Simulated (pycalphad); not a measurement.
**Effect of Fe content in Mn-Fe**

Source of the numbers: pycalphad with the COST 507 light-alloy database (1999); pressure 1 atm. These are 1990s assessments: newer ones move some temperatures and phases. Phase fractions are per mole of atoms.

```json
[
 {"alloy": "Mn-0.244Fe (wt.%)", "liquidus (K)": "1519", "first solid": "BCC_A2", "solidus (K)": "1519", "phases at 950 K": "CBCC_A12 1.00"},
 {"alloy": "Mn-0.4777Fe (wt.%)", "liquidus (K)": "1518", "first solid": "BCC_A2", "solidus (K)": "1518", "phases at 950 K": "CBCC_A12 1.00"},
 {"alloy": "Mn-0.9554Fe (wt.%)", "liquidus (K)": "___", "first solid": "BCC_A2", "solidus (K)": "___", "phases at 950 K": "CBCC_A12 1.00"},
 {"alloy": "Mn-1.91Fe (wt.%)", "liquidus (K)": "1516", "first solid": "BCC_A2", "solidus (K)": "1516", "phases at 950 K": "CBCC_A12 1.00"}
]
```

### Question
Complete the blanks.

### Answer

- Mn-0.9554Fe (wt.%), liquidus (K): 1517
- Mn-0.9554Fe (wt.%), solidus (K): 1517

BCC_A2 is bcc; CBCC_A12 is α-Mn.
